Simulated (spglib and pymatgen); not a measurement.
## SrNdVO$_{4}$: one structure

A powder of SrNdVO4 is tetragonal.

Simulated powder pattern, Cu Kα1, λ = 1.54056 Å (kinematic, ideal powder, no thermal factors, no anomalous dispersion; the 18 strongest lines at most, above 1 %, up to 2θ = 90°):

```
2θ (°)  I/Imax (%)
------  ----------
14.01           11
23.80           28
28.25           11
31.19          100
32.35           69
42.58           12
42.94           14
43.47           31
46.40           37
54.77           17
56.10           11
56.97           37
65.06           14
67.72           11
75.68          9.3
76.43          7.8
77.06           11
83.98          8.6
```

Q: Assign Miller indices and find the cell.

A: Centring I, a = b = 3.9104 Å, c = 12.6277 Å, α = β = γ = 90.00°. Lines: 14.01° (002), 23.80° (101), 28.25° (004), 31.19° (103), 32.35° (110), 42.58° (105), 42.94° (006), 43.47° (114), 46.40° (200), 54.77° (116), 56.10° (107), 56.97° (213), 65.06° (206), 67.72° (220), 75.68° (217), 76.43° (303), 77.06° (310), 83.98° (314). The structure behind the pattern has space group I4mm (No. 107); the lines alone need not fix it.

The structure is the DFT-relaxed one (GGA, GGA+U or r2SCAN) of Materials Project entry mp-1217977. By spglib and pymatgen, symprec 0.01 Å.
